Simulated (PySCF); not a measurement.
Al(H)2(iPr) (C₃H₉Al), SMILES [CH](C)(C)[AlH2].

Geometry optimised at PBE0-D3(BJ)/def2-SVP.

Computed with PBE/def2-TZVP (PySCF).

Symmetry labels are those of the subgroup Cs that the program uses (full group Cs).

Q: List the valence orbital energies around the gap with their symmetry. (An estimate is asked for; the answer gives what the named calculation found.)

A: 
```csv
orbital,symmetry,energy (eV)
HOMO−7,A',-10.71
HOMO−6,A",-9.75
HOMO−5,A',-9.20
HOMO−4,A",-9.16
HOMO−3,A",-8.15
HOMO−2,A',-8.05
HOMO−1,A",-6.98
HOMO,A',-5.97
LUMO,A',-2.15
LUMO+1,A',-0.10
LUMO+2,A',0.66
LUMO+3,A",1.04
```
